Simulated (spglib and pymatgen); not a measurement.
Space group C2/c (No. 15); a = 10.250 Å, b = 6.649 Å, c = 15.515 Å, α = γ = 90.00°, β = 102.24°

```json
[
 {"atom": "Sr", "site": "8f", "symmetry": "1", "x": "0.1627", "y": "0.4856", "z": "0.0868"},
 {"atom": "Sr", "site": "4e", "symmetry": "2", "x": "0.0000", "y": "0.0204", "z": "0.7500"},
 {"atom": "B", "site": "8f", "symmetry": "1", "x": "0.1386", "y": "0.3957", "z": "0.3648"},
 {"atom": "S", "site": "8f", "symmetry": "1", "x": "0.0748", "y": "0.2019", "z": "0.4295"},
 {"atom": "S", "site": "8f", "symmetry": "1", "x": "0.2216", "y": "0.3061", "z": "0.2800"},
 {"atom": "S", "site": "8f", "symmetry": "1", "x": "0.3889", "y": "0.1570", "z": "0.1078"}
]
```

Problem. Generate every atomic position in the conventional cell.

Solution. 44 atoms, in fractional coordinates:

| atom | x | y | z |
|---|---|---|---|
| Sr | 0.1627 | 0.4856 | 0.0868 |
| Sr | 0.1627 | 0.5144 | 0.5868 |
| Sr | 0.3373 | 0.0144 | 0.9132 |
| Sr | 0.3373 | 0.9856 | 0.4132 |
| Sr | 0.6627 | 0.0144 | 0.5868 |
| Sr | 0.6627 | 0.9856 | 0.0868 |
| Sr | 0.8373 | 0.4856 | 0.4132 |
| Sr | 0.8373 | 0.5144 | 0.9132 |
| Sr | 0.0000 | 0.0204 | 0.7500 |
| Sr | 0.0000 | 0.9796 | 0.2500 |
| Sr | 0.5000 | 0.4796 | 0.2500 |
| Sr | 0.5000 | 0.5204 | 0.7500 |
| B | 0.1386 | 0.3957 | 0.3648 |
| B | 0.1386 | 0.6043 | 0.8648 |
| B | 0.3614 | 0.1043 | 0.6352 |
| B | 0.3614 | 0.8957 | 0.1352 |
| B | 0.6386 | 0.1043 | 0.8648 |
| B | 0.6386 | 0.8957 | 0.3648 |
| B | 0.8614 | 0.3957 | 0.1352 |
| B | 0.8614 | 0.6043 | 0.6352 |
| S | 0.0748 | 0.2019 | 0.4295 |
| S | 0.0748 | 0.7981 | 0.9295 |
| S | 0.4252 | 0.2981 | 0.5705 |
| S | 0.4252 | 0.7019 | 0.0705 |
| S | 0.5748 | 0.2981 | 0.9295 |
| S | 0.5748 | 0.7019 | 0.4295 |
| S | 0.9252 | 0.2019 | 0.0705 |
| S | 0.9252 | 0.7981 | 0.5705 |
| S | 0.2216 | 0.3061 | 0.2800 |
| S | 0.2216 | 0.6939 | 0.7800 |
| S | 0.2784 | 0.1939 | 0.7200 |
| S | 0.2784 | 0.8061 | 0.2200 |
| S | 0.7216 | 0.1939 | 0.7800 |
| S | 0.7216 | 0.8061 | 0.2800 |
| S | 0.7784 | 0.3061 | 0.2200 |
| S | 0.7784 | 0.6939 | 0.7200 |
| S | 0.1111 | 0.3430 | 0.8922 |
| S | 0.1111 | 0.6570 | 0.3922 |
| S | 0.3889 | 0.1570 | 0.1078 |
| S | 0.3889 | 0.8430 | 0.6078 |
| S | 0.6111 | 0.1570 | 0.3922 |
| S | 0.6111 | 0.8430 | 0.8922 |
| S | 0.8889 | 0.3430 | 0.6078 |
| S | 0.8889 | 0.6570 | 0.1078 |

Structure: Materials Project mp-30239, relaxed with DFT. Worked out with spglib and pymatgen to 0.01 Å.
